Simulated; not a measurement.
# Direct or indirect: AlSe sheet (C2/m)

```
CELL_PARAMETERS angstrom
5.37423 0.12485 0.00000
-4.12209 3.45056 0.00000
0.00000 0.00000 18.21000
ATOMIC_POSITIONS crystal
Se 0.59728 0.40272 0.41174
Se 0.16936 0.83064 0.58826
Al 0.00786 0.99214 0.48400
Al 0.75878 0.24122 0.51600
```

Method: PBE, independent particles, without spin-orbit coupling, line width 0.1 eV (Gaussian). The band structure gives a fundamental gap of 1.65 eV. The spectrum of vertical transitions near the edge:

```json
{"E (eV)": "1.20", "absorbance (%), E ∥ x": "0.00", "absorbance (%), E ∥ y": "0.00"}
{"E (eV)": "1.32", "absorbance (%), E ∥ x": "0.00", "absorbance (%), E ∥ y": "0.00"}
{"E (eV)": "1.44", "absorbance (%), E ∥ x": "0.00", "absorbance (%), E ∥ y": "0.00"}
{"E (eV)": "1.56", "absorbance (%), E ∥ x": "0.00", "absorbance (%), E ∥ y": "0.00"}
{"E (eV)": "1.68", "absorbance (%), E ∥ x": "0.00", "absorbance (%), E ∥ y": "0.00"}
{"E (eV)": "1.80", "absorbance (%), E ∥ x": "0.00", "absorbance (%), E ∥ y": "0.00"}
{"E (eV)": "1.92", "absorbance (%), E ∥ x": "0.00", "absorbance (%), E ∥ y": "0.00"}
{"E (eV)": "2.04", "absorbance (%), E ∥ x": "0.00", "absorbance (%), E ∥ y": "0.00"}
{"E (eV)": "2.16", "absorbance (%), E ∥ x": "0.00", "absorbance (%), E ∥ y": "0.00"}
{"E (eV)": "2.28", "absorbance (%), E ∥ x": "0.00", "absorbance (%), E ∥ y": "0.00"}
{"E (eV)": "2.40", "absorbance (%), E ∥ x": "0.00", "absorbance (%), E ∥ y": "0.00"}
{"E (eV)": "2.52", "absorbance (%), E ∥ x": "0.06", "absorbance (%), E ∥ y": "0.01"}
{"E (eV)": "2.64", "absorbance (%), E ∥ x": "0.34", "absorbance (%), E ∥ y": "0.07"}
{"E (eV)": "2.76", "absorbance (%), E ∥ x": "0.61", "absorbance (%), E ∥ y": "0.12"}
{"E (eV)": "2.88", "absorbance (%), E ∥ x": "0.71", "absorbance (%), E ∥ y": "0.14"}
{"E (eV)": "3.00", "absorbance (%), E ∥ x": "0.78", "absorbance (%), E ∥ y": "0.18"}
{"E (eV)": "3.12", "absorbance (%), E ∥ x": "1.51", "absorbance (%), E ∥ y": "0.98"}
{"E (eV)": "3.24", "absorbance (%), E ∥ x": "4.40", "absorbance (%), E ∥ y": "3.29"}
{"E (eV)": "3.36", "absorbance (%), E ∥ x": "7.40", "absorbance (%), E ∥ y": "4.55"}
{"E (eV)": "3.48", "absorbance (%), E ∥ x": "9.63", "absorbance (%), E ∥ y": "5.50"}
{"E (eV)": "3.60", "absorbance (%), E ∥ x": "7.55", "absorbance (%), E ∥ y": "5.08"}
{"E (eV)": "3.72", "absorbance (%), E ∥ x": "5.70", "absorbance (%), E ∥ y": "4.33"}
{"E (eV)": "3.84", "absorbance (%), E ∥ x": "6.90", "absorbance (%), E ∥ y": "4.59"}
{"E (eV)": "3.96", "absorbance (%), E ∥ x": "9.83", "absorbance (%), E ∥ y": "6.10"}
```

Question: Is the gap direct or indirect, and about where do vertical transitions set in?

Answer: Indirect, by the band path, whose least direct gap is 2.58 eV. The curves fit this: they stay near zero above 1.65 eV and rise only from about 2.6 eV, though a forbidden direct transition would look alike. Lines are broadened by 0.1 eV, which spreads the edge, and phonons, which would give weak absorption from the fundamental gap up, are left out.

Cells made by substitution are models, which may or may not match a known phase.

What the underlying runs cost (PBE, AlSe, 4 atoms, cutoff 420 eV), all on 4 threads of AMD EPYC 9R45 (Zen 5), shared host:

| run | k-mesh | dense mesh | wall time |
| --- | --- | --- | --- |
| cell relaxation | 7×7×1 | – | 11 s |
| SCF and bands | 8×8×1 | – | 2.8 s |
| SCF and optical response | 8×8×1 | 14×14×1 | 33 s |

[Logs are printed without paths, hosts, clocks, repeated set-up lines and the standing remarks that a program may print on its own settings, such as how far it seeks lower states.]
